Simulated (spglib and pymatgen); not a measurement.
```cif
data_AuLi
_chemical_formula_sum 'Li1 Au1'
_space_group_name_H-M_alt 'Pm-3m'
_space_group_IT_number 221
_space_group_name_Hall '-P 4 2 3'
_cell_length_a 3.08395
_cell_length_b 3.08395
_cell_length_c 3.08395
_cell_angle_alpha 90.000
_cell_angle_beta 90.000
_cell_angle_gamma 90.000
loop_
_atom_site_label
_atom_site_type_symbol
_atom_site_symmetry_multiplicity
_atom_site_Wyckoff_symbol
_atom_site_fract_x
_atom_site_fract_y
_atom_site_fract_z
_atom_site_occupancy
Li1 Li 1 a 0.00000 0.00000 0.00000 1
Au1 Au 1 b 0.50000 0.50000 0.50000 1
```

Task: What layers does a cut along (111) meet, and what is the surface unit cell?

Result: Surface mesh 4.361 Å × 4.361 Å, angle 120.0°, area 16.47 Å². The stacking repeats (up to a lateral shift) every 1.781 Å. Layers (atoms within 0.1 Å grouped), per mesh:

| layer | height (Å) | atoms | gap to next (Å) |
|---|---|---|---|
| 1 | 0.00 | Li | 0.89 |
| 2 | 0.89 | Au | 0.89 |

Coordinates from mp-1206794 of the Materials Project (computed, not measured). Worked out with spglib and pymatgen to 0.01 Å.
